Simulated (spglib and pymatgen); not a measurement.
Simulated powder pattern, Cu Kα, λ = 1.54184 Å (kinematic, ideal powder, no thermal factors, no anomalous dispersion; the 14 strongest lines at most, above 1 %, up to 2θ = 90°):

```tsv
2θ (°)	I/Imax (%)
24.08	28
27.98	11
32.42	23
36.12	28
37.24	100
43.35	11
49.32	14
53.04	8.1
57.66	9.7
57.84	13
63.56	11
65.70	19
70.12	15
70.83	8.1
```

### Question
Which structure gives this pattern?
A. EuIn, P4/mmm (No. 123), a = b = 3.7946 Å, c = 4.3007 Å, α = β = γ = 90.00°
B. EuGe3, P6₃/mmc (No. 194), a = b = 6.3771 Å, c = 4.9733 Å, α = β = 90.00°, γ = 120.00°
C. Ge3Pt2, Pnma (No. 62), a = 16.3836 Å, b = 3.4687 Å, c = 6.2048 Å, α = β = γ = 90.00°
D. EuMg, Pm-3m (No. 221), a = b = c = 4.0413 Å, α = β = γ = 90.00°

### Answer
B, EuGe3, P6₃/mmc (No. 194), a = b = 6.3771 Å, c = 4.9733 Å, α = β = 90.00°, γ = 120.00°

Other candidates: EuMg, DFT-relaxed, Materials Project mp-21253; EuIn, DFT-relaxed, Materials Project mp-1058490; Ge3Pt2, DFT-relaxed, Materials Project mp-542587.

Structure: Materials Project mp-1078610, relaxed with DFT. (spglib and pymatgen; tolerance 0.01 Å.)
